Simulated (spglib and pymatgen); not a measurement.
## BaSb$_{2}$Pd structure problem

```
BaSb2Pd
1.0
    2.46233    -9.26436     0.00000
    2.46233     9.26436     0.00000
    0.00000     0.00000     5.01120
Ba Sb Pd
2 4 2
Cartesian
  2.46233  -1.97072   1.25280
  2.46233   1.97072   3.75840
  2.46233  -8.49450   1.25280
  2.46233   8.49450   3.75840
  2.46233  -4.65886   3.75840
  2.46233   4.65886   1.25280
  2.46233   5.79597   3.75840
  2.46233  -5.79597   1.25280
```

Q: Find the space group, the conventional cell and the occupied Wyckoff positions.

A: Orthorhombic, point group mmm, Pearson symbol oS16; the primitive cell holds 8 atoms. Sites, in one of the equivalent choices of origin:

Space group Cmcm (No. 63); a = 4.9247 Å, b = 18.5287 Å, c = 5.0112 Å, α = β = γ = 90.00°

```csv
atom,site,symmetry,x,y,z
Ba,4c,m2m,0.0000,0.3936,0.2500
Sb,4c,m2m,0.0000,0.0415,0.2500
Sb,4c,m2m,0.0000,0.2486,0.7500
Pd,4c,m2m,0.0000,0.1872,0.2500
```

Structure: Materials Project mp-9768, relaxed with DFT. (spglib and pymatgen; tolerance 0.01 Å.)
